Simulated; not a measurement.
```cif
data_Ge2V4
_chemical_formula_sum 'V4 Ge2'
_space_group_name_H-M_alt 'P4/nmm :1'
_space_group_IT_number 129
_space_group_name_Hall 'P 4ab 2ab -1ab'
_cell_length_a 3.51033
_cell_length_b 3.51033
_cell_length_c 6.89013
_cell_angle_alpha 90.000
_cell_angle_beta 90.000
_cell_angle_gamma 90.000
loop_
_space_group_symop_operation_xyz
  'x, y, z'
  '-y+1/2, x+1/2, z'
  '-x, -y, z'
  'y+1/2, -x+1/2, z'
  'x+1/2, -y+1/2, -z'
  '-y, -x, -z'
  '-x+1/2, y+1/2, -z'
  'y, x, -z'
  '-x+1/2, -y+1/2, -z'
  'y, -x, -z'
  'x+1/2, y+1/2, -z'
  '-y, x, -z'
  '-x, y, z'
  'y+1/2, x+1/2, z'
  'x, -y, z'
  '-y+1/2, -x+1/2, z'
loop_
_atom_site_label
_atom_site_type_symbol
_atom_site_symmetry_multiplicity
_atom_site_Wyckoff_symbol
_atom_site_fract_x
_atom_site_fract_y
_atom_site_fract_z
_atom_site_occupancy
V1 V 2 a 0.00000 0.00000 0.00000 1
V2 V 2 c 0.50000 0.00000 0.35735 1
Ge1 Ge 2 c 0.00000 0.50000 0.27501 1
```

Problem. What layers does a cut along (100) meet, and what is the surface unit cell?

Solution. Surface mesh 3.510 Å × 6.890 Å, angle 90.0°, area 24.19 Å². The stacking repeats (up to a lateral shift) every 3.510 Å. Layers (atoms within 0.1 Å grouped), per mesh:

| layer | height (Å) | atoms | gap to next (Å) |
|---|---|---|---|
| 1 | 0.00 | Ge V2 | 1.76 |
| 2 | 1.76 | Ge V2 | 1.76 |

Cell and atoms are relaxed ones (PBE, not spin-polarised, no dispersion term). These elements were put into this structure type; it need not be a real phase. (spglib and pymatgen; tolerance 0.01 Å.)
